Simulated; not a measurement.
# Converging the k-point mesh: Nb₂O₅ (Cm, 7 atoms in the cell)

```xyz
7
Lattice="6.4712 -1.9198 0.0000 6.4712 1.9198 0.0000 -0.0585 0.0000 3.9981" Properties=species:S:1:pos:R:3 pbc="T T T"
Nb    10.9916     0.0000     3.7760
Nb     1.8923     0.0000     0.2721
O     10.9851     0.0000     1.9366
O      1.8988     0.0000     2.0615
O      0.0000     0.0000     0.0000
O      8.8666     0.0000     0.0217
O      4.0173     0.0000     3.9764
```

Level of theory: LDA (PW92), default PAW files made with PBE (plane waves).

Base settings: basis.ecutwfc = 420 eV; kpoints.mp_grid.grid = 6 6 5; hamiltonian.xc = lda; hamiltonian.pseudopotentials = {kind: paw} (the program's default PAW files); scf.occupations.method = fixed.

The second cell is the first with its lattice scaled by 0.98.

Only quantities that move along the ladder and can be compared are tabulated.

The count of work is k-points × plane waves × bands × iterations; it is no time. Core times come from one kind of shared machine, to one figure; runs under 30 s give none.

The starting cell comes from a database of computed structures (which also holds hypothetical and non-ambient phases and stackings), without a prior relaxation at this level. Its lattice was rescaled by up to half a per cent. One atom was moved a little off its site on purpose. In the base run, with a pressure of about -9 GPa the cell is away from its equilibrium volume at this level. In the base run, forces exceed 1 eV/Å. The program's pressure includes its estimate of the finite-basis (Pulay) stress.

```tsv
kpoints.mp_grid.grid	free energy less the last step's (meV/atom)	energy of the compressed cell less the first (meV/atom)	pressure (GPa)	largest difference of a force vector from the last step's (eV/Å)	gap on the mesh (eV)	count of work / last	core time / last (rough)
2 2 2	39.27	-14.96	-8.94	0.993	1.944	0.0044	–
3 3 2	75.00	-10.70	-8.21	0.754	2.033	0.0059	–
3 3 3	10.35	-13.83	-8.76	0.133	2.286	0.0081	–
4 4 3	12.29	-13.74	-8.73	0.159	2.216	0.014	–
4 4 4	2.85	-14.15	-8.83	0.041	1.989	0.019	–
5 5 4	2.16	-14.29	-8.84	0.043	2.041	0.027	–
5 5 5	0.46	-14.43	-8.86	0.014	2.121	0.032	–
6 6 5	0.43	-14.41	-8.86	0.011	2.084	0.045	–
6 6 6	0.07	-14.43	-8.86	0.003	1.996	0.055	–
7 7 7	0.03	-14.43	-8.86	0.001	2.062	0.081	0.08
8 8 7	0.02	-14.42	-8.86	0.001	2.042	0.10	0.1
9 9 8	-0.02	-14.40	-8.86	0.000	2.012	0.15	0.2
10 10 9	0.00	-14.42	-8.86	0.000	2.024	0.20	0.2
11 11 10	0.00	-14.42	-8.86	0.000	2.007	0.27	0.3
12 12 11	0.00	-14.42	-8.86	0.000	2.015	0.35	0.3
13 13 12	0.00	-14.42	-8.86	0.000	2.004	0.45	0.4
14 14 13	0.00	-14.42	-8.86	0.000	2.009	0.56	0.6
16 16 15	-0.01	-14.42	-8.86	0.000	2.006	0.83	0.8
17 17 16	0.00	-14.42	-8.86	0.000	2.001	1.0	1
```

Coarsest kpoints.mp_grid.grid that holds the pressure within 0.2 GPa of the last step, with all finer ones: 3 3 3, at 0.0081 of the last step's count of work; the step before is off by 0.65 GPa.

Coarsest kpoints.mp_grid.grid that holds the free energy within 2 meV/atom of the last step, with all finer ones: 5 5 5, at 0.032 of the last step's count of work; the step before is off by 2.2 meV/atom.

The energy difference between the two cells stays within 1 meV/atom of the last step's from 3 3 3 on, the total only from 5 5 5 on: much of the error is common to both cells and cancels.

The gap on the mesh jumps up and down from mesh to mesh; it is no smooth measure of convergence.

Keys are those of the program.
